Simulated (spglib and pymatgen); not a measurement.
Simulated powder pattern, Cu Kα, λ = 1.54184 Å (kinematic, ideal powder, no thermal factors, no anomalous dispersion; the 14 strongest lines at most, above 1 %, up to 2θ = 90°):

| 2θ (°) | I/Imax (%) |
|---|---|
| 20.21 | 13 |
| 27.06 | 33 |
| 30.88 | 100 |
| 33.81 | 32 |
| 37.83 | 15 |
| 41.64 | 20 |
| 41.65 | 20 |
| 48.19 | 19 |
| 50.36 | 12 |
| 50.37 | 12 |
| 60.35 | 13 |
| 67.34 | 9.8 |
| 69.33 | 9.5 |
| 69.34 | 9.5 |

Pick the candidate that matches the pattern.
A) YTe, Fm-3m (No. 225), a = b = c = 6.1607 Å, α = β = γ = 90.00°
B) Y5Ge3, P6₃/mcm (No. 193), a = b = 8.4932 Å, c = 6.4454 Å, α = β = 90.00°, γ = 120.00°
C) YTe3, Cmcm (No. 63), a = 4.3372 Å, b = 26.3630 Å, c = 4.3384 Å, α = β = γ = 90.00°
D) YGe, Cmcm (No. 63), a = 4.2826 Å, b = 10.7244 Å, c = 3.9546 Å, α = β = γ = 90.00°

C, YTe3, Cmcm (No. 63), a = 4.3372 Å, b = 26.3630 Å, c = 4.3384 Å, α = β = γ = 90.00°

Other candidates: Y5Ge3, DFT-relaxed, Materials Project mp-17751; YTe, DFT-relaxed, Materials Project mp-1708; YGe, DFT-relaxed, Materials Project mp-9971.

Structure: Materials Project mp-945077, relaxed with DFT. Worked out with spglib and pymatgen to 0.01 Å.
